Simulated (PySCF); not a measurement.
Gas-phase reaction: 2 Sb + 2 C3H6 (propylene) + 3 H2 → 2 Sb(CH3)3

Energies from PySCF, thermal terms from the rigid-rotor harmonic-oscillator model, ideal gas at 1 bar. † marks an energy on the PBE0/def2-TZVP geometry and frequencies. Open shells (unrestricted): Sb (multiplicity 4); the rest are closed-shell singlets. Sb: scalar-relativistic def2 core potential, no spin-orbit coupling.

ωB97X-V/def2-TZVP† gives ΔH°(298 K) = -597 kJ.

What do PBE0/def2-SVP†, LDA/def2-TZVP†, BLYP/def2-TZVP† give?

PBE0/def2-SVP†: -509 kJ; LDA/def2-TZVP†: -742 kJ; BLYP/def2-TZVP†: -470 kJ. For scale, ΔH°(298 K) is -597 kJ at this level, -534 kJ at ωB97M-V/def2-TZVP†, and runs from -742 to -183 kJ over the 16 levels computed.
